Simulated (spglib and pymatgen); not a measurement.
**Ba2WO5 structure problem**

Ba₂WO₅: orthorhombic, a = 7.4437 Å, b = 5.7579 Å, c = 11.6003 Å, α = 90.00°, β = 90.00°, γ = 90.00°.

Question: Give the spacings of the planes (102) and (1 1 -2) and the angle between them.

Answer: d(102) = 4.575 Å, d(1 1 -2) = 3.582 Å, angle between normals 101.0°; both lie in the zone [-2 4 1].

Question: Compute d for (131) and (3 -1 1) and their interplanar angle.

Answer: d(131) = 1.835 Å, d(3 -1 1) = 2.236 Å, angle between normals 96.8°; both lie in the zone [2 1 -5].

Question: Give the spacings of the planes (2 1 -2) and (302) and the angle between them.

Answer: d(2 1 -2) = 2.752 Å, d(302) = 2.281 Å, angle between normals 60.5°; both lie in the zone [2 -10 -3].

Coordinates from mp-28403 of the Materials Project (computed, not measured). Worked out with spglib and pymatgen to 0.01 Å.
